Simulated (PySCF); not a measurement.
Gas-phase reaction: 4 H2SiNH → Si(NH2)4 + 3 Si + 4 H

Computed with PySCF and rigid-rotor harmonic-oscillator thermochemistry at 1 bar. † marks an energy on the PBE0/def2-TZVP geometry and frequencies; other levels use their own. MP2 freezes the core. 6-31G* has spherical d functions here. Open shells (unrestricted): Si (multiplicity 3), H (multiplicity 2); the rest are closed-shell singlets. Spin-orbit splitting is ignored; it lowers the true energy and changes the entropy of Si. H2SiNH, Si(NH2)4: computed as isolated molecules; such fragments, hydroxides, amides, oligomers or adducts are transient or little studied in the gas. MP2 isn't extrapolated to the basis-set limit.

```tsv
level	ΔH°(298 K), kJ
HF/6-31G*	577
HF/def2-TZVP†	646
M06-2X/def2-TZVP†	1154
MP2/def2-TZVPP†	…
PBE0/def2-SVP†	…
PBE0/def2-TZVP	…
ωB97X-V/def2-TZVP†	1198
```

Problem. What belongs in the gaps?

Solution. 
- MP2/def2-TZVPP†, ΔH°(298 K), kJ: 1146
- PBE0/def2-SVP†, ΔH°(298 K), kJ: 1096
- PBE0/def2-TZVP, ΔH°(298 K), kJ: 1131
